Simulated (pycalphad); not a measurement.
## Phase fractions of Al-3.22Sn-6.33Zn (at.%)

CALPHAD calculation (pycalphad, COST 507 light-alloy database (1999)), 1 atm. The database dates from 1999; later assessments differ in places, in temperatures and in the compounds included. Amounts are mole fractions of atoms.

```tsv
T (°C)	LIQUID	FCC_A1	BCT_A5	HCP_ZN
627	1.000	-	-	-
587	0.365	0.635	-	-
547	0.143	0.857	-	-
507	0.082	0.918	-	-
467	0.061	0.939	-	-
427	0.052	0.948	-	-
387	0.047	0.953	-	-
347	0.044	0.956	-	-
307	0.042	0.958	-	-
267	0.040	0.960	-	-
227	0.039	0.961	-	-
187	-	0.953	0.033	0.015
147	-	0.935	0.032	0.033
107	-	0.923	0.032	0.045
```

FCC_A1 is fcc; HCP_ZN is hcp (Zn); BCT_A5 is bct (Sn).
